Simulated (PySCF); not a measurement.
Gas-phase reaction: 2 WOCl4 ⇌ WCl6 + WO2Cl2

Energies from PySCF (xtb for GFN2), thermal terms from the rigid-rotor harmonic-oscillator model, ideal gas at 1 bar. † marks an energy on the PBE0/def2-TZVP geometry and frequencies; other levels use their own. MP2 freezes the core. All species are closed-shell singlets. W: scalar-relativistic def2 core potential, no spin-orbit coupling. MP2 isn't extrapolated to the basis-set limit.

```
level               ΔH°(298 K), kJ
------------------  --------------
GFN2-xTB                (withheld)
HF/def2-TZVP†                  122
M06-2X/def2-TZVP†               97
MP2/def2-SVP†                   73
PBE0/def2-QZVP†         (withheld)
PBE0/def2-SVP†                  78
PBE0/def2-TZVP                  80
r2SCAN/def2-TZVP†       (withheld)
ωB97M-V/def2-TZVP†      (withheld)
```

Q: What belongs in the gaps?

A: 
- GFN2-xTB, ΔH°(298 K), kJ: 71
- PBE0/def2-QZVP†, ΔH°(298 K), kJ: 81
- r2SCAN/def2-TZVP†, ΔH°(298 K), kJ: 70
- ωB97M-V/def2-TZVP†, ΔH°(298 K), kJ: 92
